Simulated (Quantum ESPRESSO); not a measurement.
Cs2LiSbCl6 (changed cell): field gradients at the nuclei

```
CELL_PARAMETERS angstrom
      0.00000     5.27889     5.43886
      5.27889     0.00000     5.43886
      5.27889     5.27889     0.00000
ATOMIC_POSITIONS crystal
  Cs 0.75000 0.75000 0.75000
  Cs 0.25000 0.25000 0.25000
  Li 0.50000 0.50000 0.50000
  Sb 0.00000 0.00000 0.00000
  Cl 0.74679 0.25321 0.25321
  Cl 0.25321 0.74679 0.74679
  Cl 0.25321 0.74679 0.25321
  Cl 0.74679 0.25321 0.74679
  Cl 0.24633 0.24633 0.75367
  Cl 0.75367 0.75367 0.24633
```
The cell was made here from a computed Materials Project entry: strained by +2 % along the cube axis and by -1 % across it, atoms relaxed (PBE without dispersion, pw.x of a modified build of Quantum ESPRESSO, symmetry kept). The parent is Cs2LiSbCl6 in Fm-3m; whether this form has been observed was not checked. Stability against distortions was not tested.

Principal values are ordered |Vxx| ≤ |Vyy| ≤ |Vzz|, η = (Vxx − Vyy)/Vzz, and C_Q = eQVzz/h is given by its size. Cores are frozen. Against all-electron runs on small test molecules, this scheme's |Vzz| missed by −3 to −9 % on Cl. Sb had no test against all-electron runs. Spin–orbit coupling is left out, a limit on Sb.

Quadrupole moments taken as inputs (sizes, barn, from the tables of PySCF and pymatgen): ¹³³Cs 0.00343, ⁷Li 0.0401, ¹²¹Sb 0.543, ³⁵Cl 0.0817.

Q: What do the calculations give at each independent site (field gradients by the PAW reconstruction of the field gradient on a scalar-relativistic PBE ground state (Quantum ESPRESSO, JTH datasets), 25 Ha, k-mesh 4×4×4 through Γ)?

A: 
```tsv
site	site symmetry	Vzz (a.u.)	η_Q	∣C_Q∣ (MHz)
Cs (atoms 1, 2)	-4m2	under 0.02	–	under 0.016 (¹³³Cs)
Li (atom 3)	4/mmm	under 0.02	–	under 0.19 (⁷Li)
Sb (atom 4)	4/mmm	-0.060	0.00	7.62 (¹²¹Sb)
Cl1 (atoms 5, 6, 7, 8)	m2m	1.206	0.04	23.2 (³⁵Cl)
Cl2 (atoms 9, 10)	4mm	1.179	0.00	22.6 (³⁵Cl)
```
